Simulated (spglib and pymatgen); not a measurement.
Space group P6₃/mmc (No. 194); a = 6.781 Å, b = 6.781 Å, c = 10.570 Å, α = 90.00°, β = 90.00°, γ = 120.00°

```json
[
 {"atom": "K", "site": "4f", "symmetry": "3m.", "x": "0.3333", "y": "0.6667", "z": "0.0657"},
 {"atom": "Pb", "site": "2a", "symmetry": "-3m.", "x": "0.0000", "y": "0.0000", "z": "0.0000"},
 {"atom": "Pb", "site": "6h", "symmetry": "mm2", "x": "0.3372", "y": "0.1686", "z": "0.2500"}
]
```

All Pb atoms are moved by 0.15 Å along [010], the rest is kept.

**Question.** Give the symmetry of the changed crystal and its independent sites.

**Answer.** Orthorhombic, point group mm2 (order 4, from 24), Pearson symbol oS24. Sites in one of the equivalent settings:

Space group Ama2 (No. 40); a = 10.5701 Å, b = 11.7451 Å, c = 6.7811 Å, α = β = γ = 90.00°

| atom | site | symmetry | x | y | z |
|---|---|---|---|---|---|
| K | 8c | 1 | 0.0657 | 0.1667 | 0.5000 |
| Pb | 4a | ..2 | 0.0000 | 0.0000 | 0.0221 |
| Pb | 4b | m.. | 0.2500 | 0.4157 | 0.2692 |
| Pb | 4b | m.. | 0.7500 | 0.0843 | 0.2750 |
| Pb | 4b | m.. | 0.2500 | 0.1686 | 0.0221 |

Structure: Materials Project mp-21170, relaxed with DFT. By spglib and pymatgen, symprec 0.01 Å.
